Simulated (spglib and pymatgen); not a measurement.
Space group I4/mmm (No. 139); a = b = 3.834 Å, c = 9.266 Å, α = β = γ = 90.00°

| atom | site | symmetry | x | y | z |
|---|---|---|---|---|---|
| Er | 2a | 4/mmm | 0.0000 | 0.0000 | 0.0000 |
| Ni | 4d | -4m2 | 0.0000 | 0.5000 | 0.2500 |
| P | 4e | 4mm | 0.0000 | 0.0000 | 0.3775 |

Expand the sites to the full conventional cell.

10 atoms, in fractional coordinates:

| atom | x | y | z |
|---|---|---|---|
| Er | 0.0000 | 0.0000 | 0.0000 |
| Er | 0.5000 | 0.5000 | 0.5000 |
| Ni | 0.0000 | 0.5000 | 0.2500 |
| Ni | 0.0000 | 0.5000 | 0.7500 |
| Ni | 0.5000 | 0.0000 | 0.2500 |
| Ni | 0.5000 | 0.0000 | 0.7500 |
| P | 0.0000 | 0.0000 | 0.3775 |
| P | 0.0000 | 0.0000 | 0.6225 |
| P | 0.5000 | 0.5000 | 0.1225 |
| P | 0.5000 | 0.5000 | 0.8775 |

The structure is the DFT-relaxed one (GGA, GGA+U or r2SCAN) of Materials Project entry mp-3455. Analysis: spglib and pymatgen, 0.01 Å.
